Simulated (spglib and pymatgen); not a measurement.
Space group I4/mmm (No. 139); a = 4.3045 Å, b = 4.3045 Å, c = 11.0798 Å, α = 90.00°, β = 90.00°, γ = 90.00°

| atom | site | symmetry | x | y | z |
|---|---|---|---|---|---|
| Pr | 2a | 4/mmm | 0.0000 | 0.0000 | 0.0000 |
| Ag | 4d | -4m2 | 0.0000 | 0.5000 | 0.2500 |
| Ge | 4e | 4mm | 0.0000 | 0.0000 | 0.3899 |

Problem. Describe the stacking of atomic layers parallel to (110) and the surface mesh of an ideal cut.

Solution. Surface mesh 6.088 Å × 6.321 Å, angle 118.8°, area 33.72 Å². The stacking repeats (up to a lateral shift) every 3.044 Å. Layers (atoms within 0.1 Å grouped), per mesh:

```json
[
 {"layer": "1", "height (Å)": "0.00", "atoms": "Ag2", "gap to next (Å)": "1.52"},
 {"layer": "2", "height (Å)": "1.52", "atoms": "Ge2 Pr", "gap to next (Å)": "1.52"}
]
```

Coordinates from mp-5564 of the Materials Project (computed, not measured). By spglib and pymatgen, symprec 0.01 Å.
